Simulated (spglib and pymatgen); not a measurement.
This cell was written in a non-standard basis with a shifted origin.

```
Ti2P2SO12
1.0
   -4.97745     8.59057     7.40747
    4.97745     0.00000    -7.40747
   -2.47039    -4.29528    -7.40747
O P S Ti
24 4 2 4
Direct
  0.39840   0.92078   0.98874
  0.12490   0.34898   0.41754
  0.25150   0.35008   0.04854
  0.88830   0.48688   0.04854
  0.60770   0.92878   0.99054
  0.68490   0.49218   0.64034
  0.38390   0.10798   0.41754
  0.53080   0.91718   0.61654
  0.61970   0.48738   0.27894
  0.34160   0.92498   0.23354
  0.83880   0.29558   0.85494
  0.17700   0.06338   0.61654
  0.82590   0.49768   0.27974
  0.04670   0.35398   0.64034
  0.68160   0.70398   0.98874
  0.90030   0.06368   0.84734
  0.47410   0.29518   0.99054
  0.32200   0.34938   0.42534
  0.10740   0.06418   0.85494
  0.98320   0.06658   0.23354
  0.03830   0.70168   0.84734
  0.54510   0.71688   0.27974
  0.75050   0.11818   0.27894
  0.19460   0.72198   0.42534
  0.07720   0.20908   0.84774
  0.57350   0.92208   0.12914
  0.64690   0.49548   0.12914
  0.86180   0.49368   0.84774
  0.15120   0.20988   0.42074
  0.36080   0.91948   0.42074
  0.75630   0.99918   0.91694
  0.47750   0.43518   0.34034
  0.95410   0.41178   0.34034
  0.25190   0.99478   0.91694
```

### Question
Reduce this cell to its standard setting and name the space group.

### Answer
Monoclinic, point group m, Pearson symbol mS68; the primitive cell holds 34 atoms. Sites, in one of the equivalent choices of origin:

Space group Cc (No. 9); a = 14.896 Å, b = 8.591 Å, c = 8.924 Å, α = 90.00°, β = 123.90°, γ = 90.00°

```csv
atom,site,symmetry,x,y,z
Ti,4a,1,0.1085,0.2522,0.0694
Ti,4a,1,0.3968,0.7383,0.4312
P,4a,1,0.0024,0.0367,0.2515
P,4a,1,0.1431,0.6077,0.2496
S,4a,1,0.3566,0.1048,0.2498
O,4a,1,0.0717,0.0668,0.9176
O,4a,1,0.4502,0.1792,0.4123
O,4a,1,0.1395,0.6343,0.4175
O,4a,1,0.4275,0.4346,0.0826
O,4a,1,0.0427,0.6816,0.0821
O,4a,1,0.3582,0.1295,0.0876
O,4a,1,0.0726,0.1416,0.2181
O,4a,1,0.1433,0.4310,0.2185
O,4a,1,0.2587,0.1769,0.2263
O,4a,1,0.4271,0.6404,0.2777
O,4a,1,0.3543,0.0637,0.7765
O,4a,1,0.2468,0.6809,0.2816
```

The structure is the DFT-relaxed one (GGA, GGA+U or r2SCAN) of Materials Project entry mp-2713207. By spglib and pymatgen, symprec 0.01 Å.
